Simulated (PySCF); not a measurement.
Gas-phase reaction: 3 CH₂FCF₃ → 3 CF₄ + C₃H₆ (cyclic)

Method: PySCF energies (xtb for GFN2) plus ideal-gas RRHO corrections (1 bar). † marks an energy on the PBE0/def2-TZVP geometry and frequencies; other levels use their own. All species are closed-shell singlets. B3LYP is the form with VWN-RPA correlation. The harmonic model lacks anharmonicity and excited electronic states, which grow with temperature; levels with a mode under 35 cm⁻¹ are left out. Internal rotation in CH₂FCF₃ is treated as a harmonic vibration of one conformer, which makes the entropy rough.

ΔH° and ΔS° at 298 K: B3LYP/def2-TZVP† -16 kJ, 73 J/K; GFN2-xTB 2 kJ, 59 J/K; r2SCAN/def2-TZVP† -32 kJ, 73 J/K; LDA/def2-TZVP† -24 kJ, 73 J/K; ωB97M-V/def2-TZVP† -24 kJ, 73 J/K.

Question: With the heat capacities included, give log10 K (1 bar) at 800, 1000, 1600, 1800, 2500 K from B3LYP/def2-TZVP†, GFN2-xTB, r2SCAN/def2-TZVP†, LDA/def2-TZVP†, ωB97M-V/def2-TZVP†.

Answer: 
```json
[
 {"T (K)": "800", "B3LYP/def2-TZVP†": "4.7", "GFN2-xTB": "2.7", "r2SCAN/def2-TZVP†": "5.7", "LDA/def2-TZVP†": "5.1", "ωB97M-V/def2-TZVP†": "5.2"},
 {"T (K)": "1000", "B3LYP/def2-TZVP†": "4.4", "GFN2-xTB": "2.6", "r2SCAN/def2-TZVP†": "5.2", "LDA/def2-TZVP†": "4.7", "ωB97M-V/def2-TZVP†": "4.8"},
 {"T (K)": "1600", "B3LYP/def2-TZVP†": "3.8", "GFN2-xTB": "2.3", "r2SCAN/def2-TZVP†": "4.3", "LDA/def2-TZVP†": "4.1", "ωB97M-V/def2-TZVP†": "4.1"},
 {"T (K)": "1800", "B3LYP/def2-TZVP†": "3.7", "GFN2-xTB": "2.2", "r2SCAN/def2-TZVP†": "4.1", "LDA/def2-TZVP†": "3.9", "ωB97M-V/def2-TZVP†": "3.9"},
 {"T (K)": "2500", "B3LYP/def2-TZVP†": "3.3", "GFN2-xTB": "2.0", "r2SCAN/def2-TZVP†": "3.7", "LDA/def2-TZVP†": "3.5", "ωB97M-V/def2-TZVP†": "3.5"}
]
```
